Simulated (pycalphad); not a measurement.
All values are pycalphad results on the COST 507 light-alloy database (1999) (1 atm), not direct measurements. The database dates from 1999; later assessments differ in places, in temperatures and in the compounds included. Phase fractions are per mole of atoms. Kinetics are ignored, which matters at the lower temperatures.

### Question
Give the equilibrium state of Al-0.06Mg-0.26Cu (at.%) at 540 K.

### Answer
fcc, fraction 0.996, with 0.06 Mg, 0.13 Cu at.%; ALCU_THETA, fraction 0.004, with no Mg, 33.2 Cu at.%.

### Question
Give the equilibrium state of Al-0.06Mg-0.26Cu (at.%) at 380 K.

### Answer
fcc, fraction 0.992, with 0.04 Mg, 0.01 Cu at.%; ALCU_THETA, fraction 0.007, with no Mg, 33.3 Cu at.%; SPHASE, fraction 0.001, with 25.0 Mg, 25.0 Cu at.%.

Database names, with the compositions (at.%) that they take in these runs: ALCU_THETA: Al 67 Cu 33; SPHASE: Al 50 Mg 25 Cu 25. An entry "none" or "no" means that the model of the phase leaves that element out.
